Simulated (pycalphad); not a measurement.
Computed with pycalphad from the COST 507 light-alloy database (1999), at 1 atm. The database dates from 1999; later assessments differ in places, in temperatures and in the compounds included. Phase fractions are per mole of atoms. Kinetics are ignored, which matters at the lower temperatures.

Task: Give the equilibrium state of Al-12.2Zn (at.%) at 360 K.

Result: FCC_A1, fraction 0.891, with 1.5 Zn at.%; HCP_ZN, fraction 0.109, with 99.91 Zn at.%.

Task: Give the equilibrium state of Al-12.2Zn (at.%) at 880 K.

Result: LIQUID, fraction 0.681, with 15.1 Zn at.%; FCC_A1, fraction 0.319, with 6.1 Zn at.%.

FCC_A1 is fcc; HCP_ZN is hcp (Zn).
